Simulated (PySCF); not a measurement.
Gas-phase reaction: H2BNH2 + N2 + 3 Cl2 + 2 BH ⇌ 3 BCl2NH2

Method: PySCF energies plus ideal-gas RRHO corrections (1 bar). † marks an energy on the PBE0/def2-TZVP geometry and frequencies. MP2 and CCSD(T) freeze the core. All species are closed-shell singlets. H2BNH2, BCl2NH2: computed as isolated molecules; such fragments, hydroxides, amides, oligomers or adducts are transient or little studied in the gas. MP2 isn't extrapolated to the basis-set limit. CCSD(T) isn't extrapolated to the basis-set limit.

MP2/def2-SVP† gives ΔH°(298 K) = -2238 kJ.

**Question.** What do MP2/def2-TZVPP†, PBE0/def2-QZVP†, CCSD(T)/def2-SVP† give?

**Answer.** MP2/def2-TZVPP†: -2146 kJ; PBE0/def2-QZVP†: -2129 kJ; CCSD(T)/def2-SVP†: -2098 kJ. For scale, ΔH°(298 K) is -2238 kJ at this level, -2067 kJ at ωB97M-V/def2-TZVP†, and runs from -2329 to -1929 kJ over the 20 levels computed.
